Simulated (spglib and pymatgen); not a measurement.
An unreduced description of a crystal follows.

```cif
data_Hf6Rh6Sn6
_chemical_formula_sum 'Hf6 Rh6 Sn6'
_space_group_name_H-M_alt 'P 1'
_space_group_IT_number 1
_cell_length_a 12.68798
_cell_length_b 7.32541
_cell_length_c 10.27775
_cell_angle_alpha 135.459
_cell_angle_beta 51.884
_cell_angle_gamma 150.000
loop_
_space_group_symop_operation_xyz
  'x, y, z'
loop_
_atom_site_label
_atom_site_type_symbol
_atom_site_fract_x
_atom_site_fract_y
_atom_site_fract_z
_atom_site_occupancy
Hf1 Hf 0.87371 0.34333 0.35951 1
Hf2 Hf 0.46814 0.62662 0.85951 1
Hf3 Hf 0.50386 0.18020 0.35951 1
Hf4 Hf 0.89157 0.84333 0.85951 1
Hf5 Hf 0.09829 0.68020 0.85951 1
Hf6 Hf 0.08043 0.12662 0.35951 1
Rh1 Rh 0.81934 0.26369 0.07315 1
Rh2 Rh 0.81934 0.83641 0.64587 1
Rh3 Rh 0.48600 0.55005 0.35951 1
Rh4 Rh 0.15267 0.33641 0.14587 1
Rh5 Rh 0.48600 0.05005 0.85951 1
Rh6 Rh 0.15267 0.76369 0.57315 1
Sn1 Sn 0.48600 0.07093 0.60951 1
Sn2 Sn 0.75688 0.07093 0.60951 1
Sn3 Sn 0.48600 0.57093 0.10951 1
Sn4 Sn 0.21512 0.25829 0.60951 1
Sn5 Sn 0.21512 0.75829 0.10951 1
Sn6 Sn 0.75688 0.57093 0.10951 1
```

Problem. Determine the space group and list the independent atoms.

Solution. Hexagonal, point group -6m2, Pearson symbol hP18; the primitive cell holds 18 atoms. Sites, in one of the equivalent choices of origin:

Space group P-62c (No. 190); a = 7.325 Å, b = 7.325 Å, c = 7.209 Å, α = 90.00°, β = 90.00°, γ = 120.00°

```json
[
 {"atom": "Hf", "site": "6h", "symmetry": "m..", "x": "0.4056", "y": "0.0179", "z": "0.2500"},
 {"atom": "Sn", "site": "6g", "symmetry": ".2.", "x": "0.2709", "y": "0.2709", "z": "0.0000"},
 {"atom": "Rh", "site": "4f", "symmetry": "3..", "x": "0.3333", "y": "0.6667", "z": "0.0364"},
 {"atom": "Rh", "site": "2b", "symmetry": "-6..", "x": "0.0000", "y": "0.0000", "z": "0.2500"}
]
```

The structure is the DFT-relaxed one (GGA, GGA+U or r2SCAN) of Materials Project entry mp-2960. Worked out with spglib and pymatgen to 0.01 Å.
